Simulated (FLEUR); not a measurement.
# 1 ML Fe on W(001), 3 substrate layers: from one collinear state to anisotropy, part 2 of 2

Aim: the anisotropy of 1 ML Fe on W(001), 3 substrate layers from single passes in the potential of one collinear state.

FLEUR MaX-R8.1; PBE; all-electron FLAPW film, Dirac cores, scalar-relativistic bands.

So far. Step 2 (The magnetic state): After 55 cycles the largest moment stands at 2.19 μB.

### 5. Spin–orbit coupling, moments along z

Level of this step: PBE; all-electron FLAPW film, Dirac cores, scalar-relativistic bands with spin-orbit coupling (FLEUR).

Spin–orbit coupling ties the spins to the lattice and lets orbital moments form.

A new self-consistent run of the start ferro +, with the moments along z. The k list default-1 (kpts.xml, not shown) is a Γ-centred 27×27×1 mesh.

inp.xml

```
<?xml version="1.0" encoding="UTF-8" standalone="no"?>
<fleurInput fleurInputVersion="0.39">
   <comment>
      FeW3
   </comment>
   <calculationSetup>
      <cutoffs Kmax="3.6" Gmax="10.8" GmaxXC="10.8" numbands="138"/>
      <scfLoop itmax="140" minDistance="0.00002" maxIterBroyd="15" imix="Anderson" alpha="0.03" precondParam="0.0" spinf="2.0" sdNocoIR="T"/>
      <coreElectrons ctail="T" frcor="F" kcrel="0" coretail_lmax="0"/>
      <xcFunctional name="pbe" relativisticCorrections="F"/>
      <magnetism jspins="2"/>
      <soc l_soc="T" theta="0.0" phi="0.0" spav="F"/>
      <expertModes spex="0" secvar="F"/>
      <geometryOptimization l_f="F" forcealpha="1.0" forcemix="BFGS" epsdisp="0.00001" epsforce="0.00001"/>
      <ldaU l_linMix="F" mixParam="0.05" spinf="1.0"/>
   </calculationSetup>
   <cell>
      <bzIntegration valenceElectrons="58.0" mode="hist" fermiSmearingEnergy="0.00183747">
         <kPointListSelection listName="default-1"/>
         <xi:include xmlns:xi="http://www.w3.org/2001/XInclude" href="kpts.xml"> </xi:include>
      </bzIntegration>
      <xi:include xmlns:xi="http://www.w3.org/2001/XInclude" href="sym.xml"> </xi:include>
      <filmLattice scale="1.0" dVac="14.0" dTilda="16.5">
         <bravaisMatrixFilm>
            <row-1>    5.9803973692603734     0.0000000000000000</row-1>
            <row-2>    0.0000000000000000     5.9803973692603734</row-2>
         </bravaisMatrixFilm>
         <vacuumEnergyParameters vacuum="1" spinUp="-.25" spinDown="-.25"/>
         <vacuumEnergyParameters vacuum="2" spinUp="-.25" spinDown="-.25"/>
      </filmLattice>
   </cell>
   <atomSpecies>
      <species name="Tungsten (W)" element="W" atomicNumber="74">
         <mtSphere radius="2.34" gridPoints="773" logIncrement="0.017"/>
         <atomicCutoffs lmax="8" lnonsphr="6"/>
         <electronConfig flipSpins="F">
            <coreConfig>(1s1/2) (2s1/2) (2p1/2) (2p3/2) (3s1/2) (3p1/2) (3p3/2) (4s1/2) (3d3/2) (3d5/2) (4p1/2) (4p3/2) (4d3/2) (4d5/2) (4f5/2) (4f7/2)</coreConfig>
            <valenceConfig>(5s1/2) (5p1/2) (5p3/2) (6s1/2) (5d3/2) (5d5/2)</valenceConfig>
            <stateOccupation state="(5d3/2)" spinUp="0.800000" spinDown="0.800000"/>
            <stateOccupation state="(5d5/2)" spinUp="1.200000" spinDown="1.200000"/>
         </electronConfig>
         <energyParameters s="6" p="6" d="5" f="5"/>
         <lo type="SCLO" l="0" n="5" eDeriv="0"/>
         <lo type="SCLO" l="1" n="5" eDeriv="0"/>
      </species>
      <species name="Iron (Fe) 2.800" element="Fe" atomicNumber="26">
         <mtSphere radius="2.34" gridPoints="773" logIncrement="0.016"/>
         <atomicCutoffs lmax="8" lnonsphr="6"/>
         <electronConfig flipSpins="F">
            <coreConfig>(1s1/2) (2s1/2) (2p1/2) (2p3/2)</coreConfig>
            <valenceConfig>(3s1/2) (3p1/2) (3p3/2) (4s1/2) (3d3/2) (3d5/2)</valenceConfig>
            <stateOccupation state="(3d3/2)" spinUp="1.4" spinDown="1.0"/>
            <stateOccupation state="(3d5/2)" spinUp="3.0" spinDown="0.6"/>
         </electronConfig>
         <energyParameters s="4" p="4" d="3" f="4"/>
         <lo type="SCLO" l="0" n="3" eDeriv="0"/>
         <lo type="SCLO" l="1" n="3" eDeriv="0"/>
      </species>
   </atomSpecies>
   <atomGroups>
      <atomGroup species="Tungsten (W)">
         <filmPos label="                   1">.0000000000 .0000000000 -4.2601022386</filmPos>
         <force calculate="T" relaxXYZ="TTT"/>
      </atomGroup>
      <atomGroup species="Tungsten (W)">
         <filmPos label="                   2">1.000/2.000 1.000/2.000 -1.2698738332</filmPos>
         <force calculate="T" relaxXYZ="TTT"/>
      </atomGroup>
      <atomGroup species="Tungsten (W)">
         <filmPos label="                   3">.0000000000 .0000000000 1.7203192458</filmPos>
         <force calculate="T" relaxXYZ="TTT"/>
      </atomGroup>
      <atomGroup species="Iron (Fe) 2.800">
         <filmPos label="                   4">1.000/2.000 1.000/2.000 4.2601022386</filmPos>
         <force calculate="T" relaxXYZ="TTT"/>
      </atomGroup>
   </atomGroups>
   <output dos="F" band="F" slice="F">
      <bandDOS minEnergy="-.5*Htr" maxEnergy="0.5*Htr" sigma="0.015" storeEVData="T"/>
      <plotting iplot="0" polar="F">
         <plot TwoD="T" vec1="  1.0  0.0  0.0" vec2="  0.0  1.0  0.0" vec3="  0.0  0.0  1.0" zero="  0.0  0.0 -0.5" file="plot"/>
      </plotting>
      <moessbauerParams electricFieldGradient="F" isomerShift="F" coreHyperfine="F" valenceHyperfine="F"/>
   </output>
</fleurInput>
```

crystal.txt

```
FeW3
&input film=T cartesian=F /
3.16469000000  0.00000000000  0.00000000000
0.00000000000  3.16469000000  0.00000000000
0.00000000000  0.00000000000  1.00000000000
1.8897261246
1.0 1.0 1.0

4
74 0.00000000000  0.00000000000  -4.26010223855
74 0.50000000000  0.50000000000  -1.26987383322
74 0.00000000000  0.00000000000  1.72031924584
26 0.50000000000  0.50000000000  4.26010223855 : 2.800

&soc 0.0000000 0.0000000 /
&kpt div1=27 div2=27 div3=1 gamma=T /
```

Started as:

```console
$ OMP_NUM_THREADS=1 inpgen -f crystal.txt > inpgen.log  # inp.xml is then edited as shown
$ OMP_NUM_THREADS=1 mpirun -n 4 fleur_MPI > fleur.log
```

The program printed:

```text
[banner, memory and clock lines left out]
Welcome to FLEUR        (www.flapw.de)
      MaX-Release 8.1          (www.max-centre.eu)

 ========== k-point set info ==========
 Selected k-point list: default-1
 k-point list type: mesh
 0 x 0 x 0
 Number of k points: 184

 [... set-up left out ...]
 Iteration:     1   Distance:      17.80404911 me/bohr^3
 Iteration:     2   Distance:      16.49815875 me/bohr^3
 Iteration:     3   Distance:      12.85957541 me/bohr^3
 Iteration:     4   Distance:      14.84782952 me/bohr^3
 Iteration:     5   Distance:      11.54130033 me/bohr^3
 Iteration:     6   Distance:      13.74198296 me/bohr^3
 Iteration:     7   Distance:       7.69227307 me/bohr^3
 Iteration:     8   Distance:       5.54026106 me/bohr^3
 Iteration:     9   Distance:       5.96032935 me/bohr^3
 Iteration:    10   Distance:       4.10004153 me/bohr^3
[... 33 iterations left out ...]
 Iteration:    44   Distance:       0.00029812 me/bohr^3
 Iteration:    45   Distance:       0.00018769 me/bohr^3
 Iteration:    46   Distance:       0.00019976 me/bohr^3
 Iteration:    47   Distance:       0.00016099 me/bohr^3
 Iteration:    48   Distance:       0.00016429 me/bohr^3
 Iteration:    49   Distance:       0.00009988 me/bohr^3
 Iteration:    50   Distance:       0.00003388 me/bohr^3
 Iteration:    51   Distance:       0.00003278 me/bohr^3
 Iteration:    52   Distance:       0.00004363 me/bohr^3
 Iteration:    53   Distance:       0.00001332 me/bohr^3

 ********************************************************************
 Run finished successfully
 Stop message:
   all done
 ********************************************************************

--- out.xml (last complete iteration) ---
<iteration numberForCurrentRun="   53" overallNumber="   53">
         [... left out ...]
         <bandgap value="0.0051971130" units="eV"/>
         <sumValenceSingleParticleEnergies value="-71.2895775651" units="Htr"/>
         <FermiEnergy value="-0.1574668025" units="Htr"/>
         [... left out ...]
         <magneticMomentsInMTSpheres units="muBohr">
            <globalMagMoment atomType="1" vec="0.00000   0.00000  -0.20702"/>
            <globalMagMoment atomType="2" vec="0.00000   0.00000   0.02148"/>
            <globalMagMoment atomType="3" vec="0.00000   0.00000  -0.24406"/>
            <globalMagMoment atomType="4" vec="0.00000   0.00000   2.21809"/>
         </magneticMomentsInMTSpheres>
         <orbitalMomentsInMTSpheres units="muBohr">
            <globalMagMoment atomType="1" vec="0.00000   0.00000  -0.03153"/>
            <globalMagMoment atomType="2" vec="0.00000   0.00000  -0.00663"/>
            <globalMagMoment atomType="3" vec="0.00000   0.00000  -0.03978"/>
            <globalMagMoment atomType="4" vec="0.00000   0.00000   0.13586"/>
         </orbitalMomentsInMTSpheres>
         [... left out ...]
         <totalEnergy value="   -49771.1510465380" units="Htr">
            <sumOfEigenvalues value="   -30564.7827719319">
               <coreElectrons value="-30493.4931943668"/>
               <valenceElectrons value="-71.2895775651"/>
            </sumOfEigenvalues>
         [... left out ...]
            <freeEnergy value="-49771.1525623185"/>
            <extrapolationTo0K value="-49771.1518044283"/>
         </totalEnergy>
         <densityConvergence units="me/bohr^3">
            <chargeDensity spin="1" distance="0.0000036545"/>
            <chargeDensity spin="2" distance="0.0000123440"/>
            <overallChargeDensity distance="0.0000124067"/>
            <spinDensity distance="0.0000133242"/>
         </densityConvergence>
      </iteration>
```

The job ended after 30 min (4 MPI ranks of Arm Neoverse V2, shared host; peak memory 1.2 GiB; 2 h of CPU time).

Spin moment in the muffin-tin sphere by atom:

| atom | spin moment in the muffin-tin sphere (μB) |
| --- | --- |
| W1 | -0.21 |
| W2 | 0.02 |
| W3 | -0.24 |
| Fe4 | 2.22 |

Read from the output:

```yaml
free_energy: -1354342.0563 eV
program_s_band_gap_on_this_mesh_in_a_metal_only_a_level_spacing: 0.005197 eV
magnetization: 1.657 μB
final_state: ferromagnetic, with opposed induced moments
orbital_moment_along_the_spin: 0.1359 μB
```

Orbital moment in the sphere, along the spin axis by atom:

| atom | orbital moment in the sphere, along the spin axis (μB) |
| --- | --- |
| W1 | -0.032 |
| W2 | -0.007 |
| W3 | -0.040 |
| Fe4 | 0.136 |

### 6. Summary of results

| Property | Result |
| --- | --- |
| reference state | ferromagnetic, with opposed induced moments |
| largest sphere moment | 2.19 μB |
| easy direction of those tried | not resolved |
| energy along x less z, force theorem | 0.0530 meV a primitive cell |
| orbital moment on the atom of largest spin, along its spin (spin–orbit run) | 0.136 μB |

The lowest directions differ by less than these runs resolve; shape anisotropy is not included. The difference for the second direction goes from 0.92 meV (mesh 16×16×1, 138 states, 11 min of CPU time) to 0.053 meV (mesh 27×27×1, 138 states, 32 min), so it is not converged. The orbital moment is parallel to the spin. The state was typed, and no other order was converged beside it, so it need not be the ground state. Core electrons leak out of the spheres (0.035 e), which costs some accuracy. A substrate of 3 unrelaxed layers is a model; thickness and relaxation can move these numbers.

[Logs and program files are shortened in this print: banners, set-up blocks, solver, clock and traceback lines can be left out without a mark of their own.]

[Logs are printed without paths, hosts, clocks, repeated set-up lines and the standing remarks that a program may print on its own settings, such as how far it seeks lower states.]

[Hosts, paths, dates, database ids (printed as entryN), source tags and the programs' standing remarks are cut or masked in the printed files.]

[Where a cell is said to come from a database of computed structures, the database is the Materials Project.]
